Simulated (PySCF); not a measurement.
Gas-phase reaction: 2 C3H6 (cyclic) = C2H2 (acetylene) + C4H10 (n-butane)

Computed with PySCF and rigid-rotor harmonic-oscillator thermochemistry at 1 bar. Table values come from the NASA 1993 polynomials. † marks an energy on the PBE0/def2-TZVP geometry and frequencies; other levels use their own. All species are closed-shell singlets.

Levels: a) HF/def2-TZVP†; b) LDA/def2-TZVP†; c) PBE/def2-TZVP†; d) PBE0/def2-TZVP.

Question: Order the levels by the distance of their ΔH°(298 K) from the table for this reaction, closest first.

Answer: a (-10 kJ), c (+36 kJ), d (+45 kJ), b (+63 kJ)

The table gives -4 kJ. The order holds for this reaction alone, and for the 1993 entries, some of which have been revised since.
